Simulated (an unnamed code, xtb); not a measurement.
One start relaxed at several levels (xtb for GFN2-xTB, else the unnamed code in def2-TZVP; the unnamed code runs unrestricted): [dimethyl diselenide]+ (intended: bonds 6 C–H, 2 C–Se, 1 Se–Se), torsions set: C1-Se2-Se3-C4 = 0 deg, Se2-Se3-C4-H8 = 60 deg.

```xyz
10

C      0.0724     1.4666    -0.3808
Se    -1.3212     1.2939     1.0070
Se    -1.2252    -0.9636     1.3893
C      0.1934    -1.5103     0.1288
H     -0.0693     2.4321    -0.8574
H     -0.0535     0.6675    -1.1053
H      1.0562     1.4164     0.0774
H      1.0949    -0.9701     0.4099
H     -0.1022    -1.2498    -0.8861
H      0.3548    -2.5827     0.2172
```
Charge +1, spin multiplicity 2.

Bonds are judged by distance (1.2 times the sum of covalent radii, 1.32 for bridging hydrogen, 1.5 where pieces are held stiffly; atoms across a flat four-ring of two O, N, S or halogen bridges, and doubly bridged s-block atoms, are not joined).

The multiplicity alone is fixed; the levels may sit in different spatial states.

```
level                first stationary point  lowering from it (kcal/mol)  final structure  point group  C–Se bonds (Å)  Se–Se bonds (Å)  C–H bonds (Å)  lowest mode (cm⁻¹)  rough cost (core-s, shared machine)
-------------------  ----------------------  ---------------------------  ---------------  -----------  --------------  ---------------  -------------  ------------------  -----------------------------------
GFN2-xTB                            minimum                          0.0       same bonds          C2v           1.949            2.293          1.088                  42                                    -
B3LYP (VWN5)-D3(BJ)                 minimum                          0.0       same bonds          C2v               …                …              …                  54                                  400
```

### Question
Estimate the withheld B3LYP (VWN5)-D3(BJ) entries.

### Answer

- B3LYP (VWN5)-D3(BJ), C–Se bonds (Å): 1.959
- B3LYP (VWN5)-D3(BJ), Se–Se bonds (Å): 2.302
- B3LYP (VWN5)-D3(BJ), C–H bonds (Å): 1.087 to 1.089

GFN2-xTB: Another start of this set ends 2.83 kcal/mol lower at this level (same bonds; that end against this one: another conformation, C–Se–Se–C torsions 180° against 0°; C2h).
GFN2-xTB: This xTB method has no spin polarisation; the multiplicity only sets the occupations.
B3LYP (VWN5)-D3(BJ): Another start of this set ends 2.42 kcal/mol lower at this level (same bonds; that end against this one: another conformation, C–Se–Se–C torsions 180° against 0°; C2h).
B3LYP (VWN5)-D3(BJ): At the end point <S²> = 0.75.
